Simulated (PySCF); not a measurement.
H3ClGeZn, SMILES [Cl][Zn][GeH3], CAM-B3LYP/def2-SVP optimised geometry.

```
6

Zn    -0.82     0.51     0.00
Cl    -1.59     2.48    -0.01
Ge     0.05    -1.70     0.00
H     -0.42    -2.48     1.24
H     -0.42    -2.48    -1.24
H      1.59    -1.70     0.00
```

Density from CAM-B3LYP/def2-TZVP run with PySCF at that geometry.

Minimum of the electron density along straight lines between bonded atoms, close to the bond critical point (lines longer than 1.1 times the sum of covalent radii, or with two minima, are not listed):

```
bond     length / Å  ρ at the minimum / e bohr⁻³  ∇²ρ there / e bohr⁻⁵  position (fraction from the first atom)
-------  ----------  ---------------------------  --------------------  ---------------------------------------
Zn1–Cl2       2.114                        0.098                  0.32                                     0.45
Zn1–Ge3       2.371                        0.077                  0.00                                     0.47
Ge3–H4        1.538                        0.132                  0.06                                     0.59
Ge3–H5        1.538                        0.132                  0.06                                     0.59
Ge3–H6        1.538                        0.132                  0.06                                     0.59
```
